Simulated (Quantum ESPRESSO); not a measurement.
## Input and output of a self-consistent single point for PNO (I2_12_12_1, 6 atoms in the cell) (Quantum ESPRESSO)

Computed with LDA (PZ), GBRV 1.5 ultrasoft (LDA) pseudopotentials (plane waves; Quantum ESPRESSO).

The input file:

```fortran
&control
   calculation = 'scf'
   prefix = 'pwscf'
   outdir = './tmp/'
   pseudo_dir = './'
   tprnfor = .true.
   tstress = .true.
/
&system
   ibrav = 11
   celldm(1) = 8.40468922
   celldm(2) = 1.0740988900
   celldm(3) = 1.5748757187
   nat = 6
   ntyp = 3
   ecutwfc = 40
   ecutrho = 200
   occupations = 'fixed'
   nbnd = 22
/
&electrons
   conv_thr = 1.0d-8
   mixing_beta = 0.3
/
ATOMIC_SPECIES
P     30.9738  p_lda_v1.5.uspp.F.UPF
N     14.0070  n_lda_v1.2.uspp.F.UPF
O     15.9990  o_lda_v1.2.uspp.F.UPF
ATOMIC_POSITIONS angstrom
P    -2.22378500   -1.19428250    2.52738683
P     0.00000000   -1.19428250    4.47698317
N    -0.63173284    0.00000000    5.25327750
N    -1.59205216    0.00000000    1.75109250
O    -1.11189250   -1.78129623    3.50218500
O    -1.11189250   -2.99583377    0.00000000
K_POINTS automatic
5 5 5  0 0 0
```

Log, with long lists cut:

```
     G-vector sticks info
     --------------------
     sticks:   dense  smooth     PW     G-vecs:    dense   smooth      PW
     Sum        1071     861    261                24019    17157    2869

     bravais-lattice index     =           11
     lattice parameter (alat)  =       8.4047  a.u.
     unit-cell volume          =     502.1408 (a.u.)^3
     number of atoms/cell      =            6
     number of atomic types    =            3
     number of electrons       =        32.00
     number of Kohn-Sham states=           22
     kinetic-energy cutoff     =      40.0000  Ry
     charge density cutoff     =     200.0000  Ry
     scf convergence threshold =      1.0E-08
     mixing beta               =       0.3000
     number of iterations used =            8  plain     mixing
     Exchange-correlation= SLA  PZ   NOGX NOGC
                           (   1   1   0   0   0   0   0)

     crystal axes: (cart. coord. in units of alat)
               a(1) = (   0.500000   0.537049   0.787438 )
               a(2) = (  -0.500000   0.537049   0.787438 )
               a(3) = (  -0.500000  -0.537049   0.787438 )

     reciprocal axes: (cart. coord. in units 2 pi/alat)
               b(1) = (  1.000000  0.000000  0.634971 )
               b(2) = ( -1.000000  0.931013  0.000000 )
               b(3) = (  0.000000 -0.931013  0.634971 )

     ./p_lda_v1.5.uspp.F.UPF
     Pseudo is Ultrasoft + core correction, Zval =  5.0
     Using radial grid of  903 points,  6 beta functions with:
     Q(r) pseudized with  8 coefficients,  rinner =    1.300   1.300   1.300
                                                       1.300   1.300

     ./n_lda_v1.2.uspp.F.UPF
     Pseudo is Ultrasoft + core correction, Zval =  5.0
     Using radial grid of  729 points,  4 beta functions with:
     Q(r) pseudized with  8 coefficients,  rinner =    0.900   0.900   0.900

     ./o_lda_v1.2.uspp.F.UPF
     Pseudo is Ultrasoft + core correction, Zval =  6.0
     Using radial grid of  737 points,  5 beta functions with:
     Q(r) pseudized with  8 coefficients,  rinner =    0.900   0.900   0.900
                                                       0.900   0.900

     atomic species   valence    mass     pseudopotential
     P                 5.00    30.97380     P ( 1.00)
     N                 5.00    14.00700     N ( 1.00)
     O                 6.00    15.99900     O ( 1.00)

      4 Sym. Ops. (no inversion) found ( 3 have fractional translation)

   Cartesian axes

     site n.     atom                  positions (alat units)
         1        P      tau(   1) = (  -0.5000000  -0.2685247   0.5682624  )
         2        P      tau(   2) = (   0.0000000  -0.2685247   1.0066133  )
         3        N      tau(   3) = (  -0.1420400   0.0000000   1.1811568  )
         4        N      tau(   4) = (  -0.3579600   0.0000000   0.3937189  )
         5        O      tau(   5) = (  -0.2500000  -0.4005100   0.7874379  )
         6        O      tau(   6) = (  -0.2500000  -0.6735889   0.0000000  )

     number of k points=    27
                       cart. coord. in units 2pi/alat
        k(    1) = (   0.0000000   0.0000000   0.0000000), wk =   0.0160000
        k(    2) = (   0.0000000  -0.1862026   0.1269941), wk =   0.0640000
        k(    3) = (   0.0000000  -0.3724052   0.2539883), wk =   0.0640000
   [... 24 lines left out ...]

     Dense  grid:    24019 G-vectors     FFT dimensions: (  48,  48,  48)

     Smooth grid:    17157 G-vectors     FFT dimensions: (  40,  40,  40)

     Initial potential from superposition of free atoms

     starting charge      31.9997, renormalised to      32.0000

     Self-consistent Calculation

     iteration #  1     ecut=    40.00 Ry     beta= 0.30
     Davidson diagonalization with overlap
     ethr =  1.00E-02,  avg # of iterations =  4.4

     total energy              =    -136.06730175 Ry
     estimated scf accuracy    <       1.66612786 Ry

     iteration #  2     ecut=    40.00 Ry     beta= 0.30
     Davidson diagonalization with overlap
     ethr =  5.21E-03,  avg # of iterations =  2.0

     total energy              =    -136.22267190 Ry
     estimated scf accuracy    <       0.13191263 Ry

     iteration #  3     ecut=    40.00 Ry     beta= 0.30
     Davidson diagonalization with overlap
     ethr =  4.12E-04,  avg # of iterations =  5.8

     total energy              =    -136.24659175 Ry
     estimated scf accuracy    <       0.01956000 Ry

   [... 5 blocks of this kind left out ...]

     iteration #  9     ecut=    40.00 Ry     beta= 0.30
     Davidson diagonalization with overlap
     ethr =  2.79E-09,  avg # of iterations =  3.6

     total energy              =    -136.24780759 Ry
     estimated scf accuracy    <       0.00000011 Ry

     iteration # 10     ecut=    40.00 Ry     beta= 0.30
     Davidson diagonalization with overlap
     ethr =  3.54E-10,  avg # of iterations =  2.1

     End of self-consistent calculation

          k = 0.0000 0.0000 0.0000 (  2125 PWs)   bands (ev):

   -18.1433 -15.6910 -11.9916 -10.5183  -9.8087  -5.1604  -3.9576  -3.9013
    -0.8965  -0.2145   0.9305   1.0588   2.1638   2.3375   3.0728   3.7883
     9.3088   9.6407  11.1719  12.3393  12.6031  13.4583

          k = 0.0000-0.1862 0.1270 (  2153 PWs)   bands (ev):

   -18.0775 -15.7047 -12.2468 -11.1497  -8.8082  -5.0853  -3.9978  -3.8028
    -0.8302  -0.2860   0.5917   1.0408   2.1959   2.2276   2.9645   3.7604
     9.6960  10.1900  10.6024  12.2759  12.6208  13.3358

   [... 25 blocks of this kind left out ...]

     highest occupied, lowest unoccupied level (ev):     4.1735    9.3088

!    total energy              =    -136.24780761 Ry
     estimated scf accuracy    <          8.2E-09 Ry

     The total energy is the sum of the following terms:
     one-electron contribution =     -62.85653880 Ry
     hartree contribution      =      47.43024656 Ry
     xc contribution           =     -37.72329264 Ry
     ewald contribution        =     -83.09822272 Ry

     convergence has been achieved in  10 iterations

     Forces acting on atoms (cartesian axes, Ry/au):

     atom    1 type  1   force =     0.00000000    0.00000000    0.00295558
     atom    2 type  1   force =     0.00000000    0.00000000   -0.00295558
     atom    3 type  2   force =    -0.00315085   -0.00000000    0.00000000
     atom    4 type  2   force =     0.00315085    0.00000000    0.00000000
     atom    5 type  3   force =    -0.00000000   -0.00560318   -0.00000000
     atom    6 type  3   force =     0.00000000    0.00560318    0.00000000

     Total force =     0.010006     Total SCF correction =     0.000100

          total   stress  (Ry/bohr**3)                   (kbar)     P=        6.76
   0.00000576  -0.00000000   0.00000000            0.85       -0.00        0.00
  -0.00000000   0.00008922  -0.00000000           -0.00       13.13       -0.00
   0.00000000  -0.00000000   0.00004280            0.00       -0.00        6.30

   JOB DONE.
```

The run converged in 10 iterations.

The starting cell comes from a database of computed structures (which also holds hypothetical and non-ambient phases and stackings), without a prior relaxation at this level.
